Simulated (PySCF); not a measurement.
Gas-phase reaction: 3 GeI₂ + 2 IBr = 2 GeI₄ + GeBr₂

Energies from PySCF (xtb for GFN2), thermal terms from the rigid-rotor harmonic-oscillator model, ideal gas at 1 bar. † marks an energy on the PBE0/def2-TZVP geometry and frequencies; other levels use their own. All species are closed-shell singlets. B3LYP is the form with VWN-RPA correlation. I: scalar-relativistic def2 core potential, no spin-orbit coupling. Br, Ge: all electrons, no relativistic terms. The harmonic model lacks anharmonicity and excited electronic states, which grow with temperature; levels with a mode under 35 cm⁻¹ are left out. Soft modes under 120 cm⁻¹ make the harmonic entropy rough for GeI₂, GeI₄, GeBr₂.

ΔH° and ΔS° at 298 K: B3LYP/def2-TZVP† -370 kJ, -340 J/K; GFN2-xTB -234 kJ, -327 J/K; M06-2X/def2-TZVP† -495 kJ, -340 J/K.

### Question
With the heat capacities included, give log10 K (1 bar) at 500, 600, 800, 1000, 1600 K from B3LYP/def2-TZVP†, GFN2-xTB, M06-2X/def2-TZVP†.

### Answer
| T (K) | B3LYP/def2-TZVP† | GFN2-xTB | M06-2X/def2-TZVP† |
|---|---|---|---|
| 500 | 21.0 | 7.5 | 34.1 |
| 600 | 14.6 | 3.5 | 25.6 |
| 800 | 6.8 | -1.4 | 15.0 |
| 1000 | 2.1 | -4.2 | 8.7 |
| 1600 | -4.6 | -8.3 | -0.5 |
